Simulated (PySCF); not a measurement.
C3H7FOSi, SMILES C[SiH2][C@@H](F)C=O.

The structure is a stationary point at PBE-D3(BJ)/def2-SVP. The structure was generated by enumeration; whether it is a known compound was not checked. Other conformers were not sampled.

Level of theory: PBE/def2-TZVP in PySCF.

Gas-phase values at a fixed geometry.

Q: Estimate the frontier levels, gap, dipole moment and polarisability. (Estimate from the structure and the level; the computed values follow.)

A: 
```yaml
highest_occupied_level: -6.10 eV
lowest_empty_level: -2.30 eV
orbital_gap: 3.79 eV
dipole_moment: 2.40 D
quadrupole, principal values (traceless, Buckingham form, about the centre of nuclear charge): -10.25, 4.55, 5.69 D·Å
mean_static_polarisability: 69.9 bohr³ (10.36 Å³)
polarisability_principal_values: 58.4, 66.6, 84.7 bohr³
```
